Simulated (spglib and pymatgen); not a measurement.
Simulated powder pattern, Cu Kα1, λ = 1.54056 Å (kinematic, ideal powder, no thermal factors, no anomalous dispersion; the 14 strongest lines at most, above 1 %, up to 2θ = 90°):

```json
[
 {"2θ (°)": "14.48", "I/Imax (%)": "30"},
 {"2θ (°)": "15.31", "I/Imax (%)": "46"},
 {"2θ (°)": "17.88", "I/Imax (%)": "100"},
 {"2θ (°)": "18.51", "I/Imax (%)": "21"},
 {"2θ (°)": "20.04", "I/Imax (%)": "23"},
 {"2θ (°)": "26.53", "I/Imax (%)": "55"},
 {"2θ (°)": "26.92", "I/Imax (%)": "43"},
 {"2θ (°)": "28.68", "I/Imax (%)": "46"},
 {"2θ (°)": "31.85", "I/Imax (%)": "56"},
 {"2θ (°)": "31.95", "I/Imax (%)": "64"},
 {"2θ (°)": "32.61", "I/Imax (%)": "56"},
 {"2θ (°)": "35.06", "I/Imax (%)": "32"},
 {"2θ (°)": "37.21", "I/Imax (%)": "19"},
 {"2θ (°)": "48.63", "I/Imax (%)": "24"}
]
```

Problem. Pick the candidate that matches the pattern.
(A) K5Sb4, C2/m (No. 12), a = 12.4461 Å, b = 5.4875 Å, c = 11.3513 Å, α = γ = 90.00°, β = 111.70°
(B) InSb, F-43m (No. 216), a = b = c = 6.6332 Å, α = β = γ = 90.00°
(C) Li3Sb, Fm-3m (No. 225), a = b = c = 6.5449 Å, α = β = γ = 90.00°
(D) KSb, P2₁/c (No. 14), a = 7.2270 Å, b = 6.9991 Å, c = 13.4876 Å, α = γ = 90.00°, β = 115.04°

Solution. A, K5Sb4, C2/m (No. 12), a = 12.4461 Å, b = 5.4875 Å, c = 11.3513 Å, α = γ = 90.00°, β = 111.70°

Other candidates: InSb, DFT-relaxed, Materials Project mp-20012; Li3Sb, DFT-relaxed, Materials Project mp-2074; KSb, DFT-relaxed, Materials Project mp-1536.

Coordinates from mp-30021 of the Materials Project (computed, not measured). Analysis: spglib and pymatgen, 0.01 Å.
